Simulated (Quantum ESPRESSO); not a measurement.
**Quadrupole interaction in NbTl₃Se₄**

```
CELL_PARAMETERS angstrom
     -3.97876     3.97876     3.97876
      3.97876    -3.97876     3.97876
      3.97876     3.97876    -3.97876
ATOMIC_POSITIONS crystal
  Nb 0.00000 0.00000 0.00000
  Tl 0.50000 0.50000 0.00000
  Tl 0.00000 0.50000 0.50000
  Tl 0.50000 0.00000 0.50000
  Se 0.64970 0.64970 0.64970
  Se 0.35030 0.00000 0.00000
  Se 0.00000 0.00000 0.35030
  Se 0.00000 0.35030 0.00000
```
The geometry is a computed Materials Project entry, not a measured one. It is NbTl3Se4 in I-43m; whether this form has been observed was not checked. Stability against distortions was not tested. The run has no spin polarisation.

Convention: |Vzz| is the largest principal value, η_Q = (Vxx − Vyy)/Vzz, |C_Q| = |eQVzz/h|. Cores are frozen. Tl, Se had no test against all-electron runs. Spin–orbit coupling is left out, a limit on Tl.

Quadrupole moments taken as inputs (sizes, barn, from the tables of PySCF and pymatgen): ⁹³Nb 0.32.

Problem. What do the calculations give at each independent site (field gradients by PBE PAW (JTH datasets; density from pw.x of a modified build of Quantum ESPRESSO, gradients reconstructed from it by a script), 20 Ha, k-mesh 4×4×4 through Γ)?

Solution. 
```
site                   site symmetry  Vzz (10²¹ V/m²)   η_Q  ∣C_Q∣ (MHz)
---------------------  -------------  ---------------  ----  -----------
Nb (atom 1)                     -43m                0     –     0 (⁹³Nb)
Tl (atoms 2, 3, 4)              -42m            -9.65  0.00            –
Se (atoms 5, 6, 7, 8)             3m            -6.21  0.00            –
```
